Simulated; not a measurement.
A thermal frame of SiC (zinc blende; 3C polytype), cell Si32C32, started from the crystal [in the run: it stayed crystalline; mean temperature 299 K (target 300 K); density 3.20 g/cm³], from MD with PBEsol at 300 K. Computed with PBEsol (plane waves, PAW).

```yaml
plane_wave_cutoff: 420 eV
k-points: Γ only
Fermi-Dirac width: 0.026 eV
spin: not polarised; no spin-orbit coupling
```

A check of the k-sampling: on the last frame of the same run a denser mesh moved the PBEsol forces by 0.033 eV/Å rms, the static pressure by -0.27 GPa and the free energy by -66 meV/atom.

```yaml
crystal:
  lattice:
    - [8.73369, 0.00000, 0.00000]
    - [0.00000, 8.73369, 0.00000]
    - [0.00000, 0.00000, 8.73369]
  atoms:
    - { symbol: Si, position: [0.99846, 0.01341, 0.99156] }
    - { symbol: C, position: [0.11731, 0.13692, 0.37158] }
    - { symbol: Si, position: [0.99991, 0.26042, 0.23814] }
    - { symbol: C, position: [0.11764, 0.38994, 0.11170] }
    - { symbol: Si, position: [0.24588, 0.01541, 0.23578] }
    - { symbol: C, position: [0.37336, 0.12875, 0.11268] }
    - { symbol: Si, position: [0.24609, 0.26361, 0.98805] }
    - { symbol: C, position: [0.36793, 0.38234, 0.36802] }
    - { symbol: Si, position: [0.99080, 0.00768, 0.49760] }
    - { symbol: C, position: [0.11748, 0.13464, 0.86889] }
    - { symbol: Si, position: [0.98982, 0.26885, 0.73911] }
    - { symbol: C, position: [0.12014, 0.38863, 0.61932] }
    - { symbol: Si, position: [0.23745, 0.01493, 0.73911] }
    - { symbol: C, position: [0.37688, 0.13606, 0.62231] }
    - { symbol: Si, position: [0.24925, 0.26333, 0.49932] }
    - { symbol: C, position: [0.36537, 0.39028, 0.86322] }
    - { symbol: Si, position: [0.99258, 0.51384, 0.98899] }
    - { symbol: C, position: [0.11443, 0.63958, 0.36487] }
    - { symbol: Si, position: [0.99174, 0.76465, 0.24006] }
    - { symbol: C, position: [0.12433, 0.88427, 0.11422] }
    - { symbol: Si, position: [0.23620, 0.51223, 0.24336] }
    - { symbol: C, position: [0.36893, 0.63436, 0.11306] }
    - { symbol: Si, position: [0.24378, 0.75422, 0.99018] }
    - { symbol: C, position: [0.37074, 0.87932, 0.35823] }
    - { symbol: Si, position: [0.99104, 0.50854, 0.48600] }
    - { symbol: C, position: [0.11617, 0.64667, 0.87137] }
    - { symbol: Si, position: [0.99629, 0.76557, 0.74015] }
    - { symbol: C, position: [0.11564, 0.88765, 0.60507] }
    - { symbol: Si, position: [0.23893, 0.52274, 0.74330] }
    - { symbol: C, position: [0.36672, 0.64158, 0.61524] }
    - { symbol: Si, position: [0.25008, 0.77027, 0.48013] }
    - { symbol: C, position: [0.36599, 0.88174, 0.86830] }
    - { symbol: Si, position: [0.49163, 0.01387, 0.98241] }
    - { symbol: C, position: [0.62379, 0.13910, 0.36510] }
    - { symbol: Si, position: [0.49473, 0.25943, 0.24164] }
    - { symbol: C, position: [0.62208, 0.37941, 0.11331] }
    - { symbol: Si, position: [0.74696, 0.01622, 0.24109] }
    - { symbol: C, position: [0.87615, 0.13264, 0.11588] }
    - { symbol: Si, position: [0.74741, 0.25673, 0.99037] }
    - { symbol: C, position: [0.87530, 0.39083, 0.36086] }
    - { symbol: Si, position: [0.49444, 0.00827, 0.48857] }
    - { symbol: C, position: [0.61437, 0.13545, 0.85479] }
    - { symbol: Si, position: [0.49470, 0.26686, 0.73561] }
    - { symbol: C, position: [0.61312, 0.38815, 0.61244] }
    - { symbol: Si, position: [0.74331, 0.00585, 0.74018] }
    - { symbol: C, position: [0.86845, 0.13732, 0.61225] }
    - { symbol: Si, position: [0.74644, 0.25761, 0.49084] }
    - { symbol: C, position: [0.86548, 0.39150, 0.86298] }
    - { symbol: Si, position: [0.49869, 0.50790, 0.98596] }
    - { symbol: C, position: [0.61727, 0.62421, 0.35802] }
    - { symbol: Si, position: [0.50117, 0.75888, 0.23465] }
    - { symbol: C, position: [0.62158, 0.89164, 0.11274] }
    - { symbol: Si, position: [0.74906, 0.50575, 0.23647] }
    - { symbol: C, position: [0.86227, 0.63973, 0.11205] }
    - { symbol: Si, position: [0.74076, 0.76759, 0.98718] }
    - { symbol: C, position: [0.87014, 0.89148, 0.36332] }
    - { symbol: Si, position: [0.48989, 0.50978, 0.48177] }
    - { symbol: C, position: [0.61110, 0.64258, 0.85960] }
    - { symbol: Si, position: [0.49109, 0.76050, 0.73579] }
    - { symbol: C, position: [0.61538, 0.88275, 0.61090] }
    - { symbol: Si, position: [0.74002, 0.51955, 0.73897] }
    - { symbol: C, position: [0.87779, 0.63740, 0.61468] }
    - { symbol: Si, position: [0.74369, 0.75751, 0.48977] }
    - { symbol: C, position: [0.86748, 0.88660, 0.86390] }
```

**Question.** Give the forces on all atoms (eV/Å), the static pressure (no kinetic part), the Kohn-Sham gap at the supercell's Γ point.

**Answer.** 
```tsv
atom	Fx Fy Fz
Si1	-0.288 -1.301 -0.015
C2	0.880 0.023 -0.430
Si3	-0.228 0.117 0.582
C4	0.248 -0.547 0.111
Si5	-0.496 -1.062 0.918
C6	-0.515 2.165 0.150
Si7	-0.062 -0.311 0.300
C8	-0.634 0.228 -0.936
Si9	-0.027 1.383 -2.160
C10	-0.136 1.268 -0.956
Si11	0.433 -1.019 0.303
C12	-0.223 0.375 -0.326
Si13	1.132 -0.961 0.258
C14	-1.332 -0.472 -1.267
Si15	-0.817 -0.756 -0.590
C16	0.552 -0.151 -0.214
Si17	-0.564 0.427 0.111
C18	0.430 -0.161 0.016
Si19	0.125 -0.059 -0.487
C20	-0.828 0.303 0.159
Si21	1.254 0.092 -0.549
C22	0.561 -0.740 0.475
Si23	0.869 1.726 0.906
C24	1.104 2.092 -0.318
Si25	1.367 0.904 0.923
C26	-0.524 -1.497 -1.228
Si27	-0.144 -0.110 -0.307
C28	1.272 -0.263 1.874
Si29	0.426 -0.782 -0.426
C30	-0.318 -0.500 -1.199
Si31	-1.660 -1.923 1.472
C32	-0.122 0.601 -1.194
Si33	0.421 -1.016 0.324
C34	-0.843 -0.483 0.095
Si35	-0.053 -0.072 -0.454
C36	-0.132 0.339 -0.070
Si37	-0.137 -0.699 -0.374
C38	-0.556 0.826 -0.123
Si39	-0.362 -0.033 -0.771
C40	-0.798 -1.658 0.177
Si41	0.011 0.381 -0.214
C42	1.034 0.275 1.245
Si43	-0.211 -0.176 0.888
C44	1.317 0.539 -0.365
Si45	-0.409 0.949 -0.778
C46	0.019 -0.275 1.288
Si47	-0.345 1.460 -0.319
C48	-0.048 -0.238 0.299
Si49	-0.920 0.436 0.622
C50	0.750 1.439 0.469
Si51	-0.752 -0.155 -0.262
C52	-0.209 0.176 0.038
Si53	-0.739 0.545 -0.291
C54	0.757 -0.213 0.089
Si55	-0.028 -0.718 0.131
C56	-0.723 -0.849 0.607
Si57	0.145 0.342 1.454
C58	1.317 -0.624 0.831
Si59	-0.651 0.879 0.378
C60	0.808 -0.095 0.238
Si61	0.208 -0.690 -0.442
C62	-1.415 -0.107 0.097
Si63	0.173 0.017 -0.763
C64	0.629 0.412 0.003
```
* **static pressure (no kinetic part)**: -0.58 GPa
* **Kohn-Sham gap at the supercell's Γ point**: 1.12 eV
